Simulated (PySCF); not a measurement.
Mg(Me)(SH) (CH4MgS), SMILES [Mg]([CH3])[SH].

Geometry: PBE0-D3(BJ)/def2-TZVP. One conformer was computed; it need not be the lowest.

The numbers are results of IEF-PCM-ωB97X/def2-SVP (PySCF), not measurements.

The values are the electrostatic part of the solvation free energy, E(continuum) − E(gas) at the gas-phase geometry, in a cavity of scaled van der Waals radii (PySCF's table); cavitation and dispersion terms are not included. A continuum can't describe solvent molecules that bind to the metal. In vacuum the orbital gap is 9.99 eV. The dipole moment in vacuum is 1.77 D.

Estimate the values in water (ε = 78.36), tetrahydrofuran (ε = 7.43), cyclohexanone (ε = 15.62). (Estimate from the structure and the level; the computed values follow.)


```tsv
solvent	ε	ΔG(elec) (kcal/mol)	dipole (D)	gap (eV)
water	78.36	-11.8	2.27	10.64
tetrahydrofuran	7.43	-9.5	2.18	10.52
cyclohexanone	15.62	-10.8	2.23	10.59
```
